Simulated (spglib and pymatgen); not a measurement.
**P$_{3}$RuO$_{9}$ in P-1**

```cif
data_O18P6Ru2
_chemical_formula_sum 'P6 Ru2 O18'
_space_group_name_H-M_alt 'P-1'
_space_group_IT_number 2
_space_group_name_Hall '-P 1'
_cell_length_a 5.04649
_cell_length_b 6.99568
_cell_length_c 10.34169
_cell_angle_alpha 98.712
_cell_angle_beta 92.418
_cell_angle_gamma 92.329
loop_
_atom_site_label
_atom_site_type_symbol
_atom_site_symmetry_multiplicity
_atom_site_Wyckoff_symbol
_atom_site_fract_x
_atom_site_fract_y
_atom_site_fract_z
_atom_site_occupancy
P1 P 2 i 0.47260 0.04230 0.81870 1
P2 P 2 i 0.24060 0.31300 0.22870 1
P3 P 2 i 0.49710 0.32990 0.63930 1
Ru1 Ru 1 a 0.00000 0.00000 0.00000 1
Ru2 Ru 1 g 0.00000 0.50000 0.50000 1
O1 O 2 i 0.48720 0.17920 0.23170 1
O2 O 2 i 0.09470 0.27010 0.09800 1
O3 O 2 i 0.33390 0.87900 0.07200 1
O4 O 2 i 0.20460 0.35580 0.62430 1
O5 O 2 i 0.34040 0.66590 0.47690 1
O6 O 2 i 0.18380 0.06730 0.84130 1
O7 O 2 i 0.38270 0.52030 0.23780 1
O8 O 2 i 0.53530 0.13130 0.69030 1
O9 O 2 i 0.08440 0.29870 0.34670 1
```

### Question
How many optical modes are there at Γ, of which symmetry, and which show in IR and Raman spectra?

### Answer
Point group -1, 26 atoms in the primitive cell, 78 modes. Γ = 36Ag + 42Au. Acoustic: 3Au. IR active: 39Au. Raman active: 36Ag. Silent: none. (Labels as in phonopy's character tables, standard setting.)

Coordinates from mp-558870 of the Materials Project (computed, not measured). By spglib and pymatgen, symprec 0.01 Å.
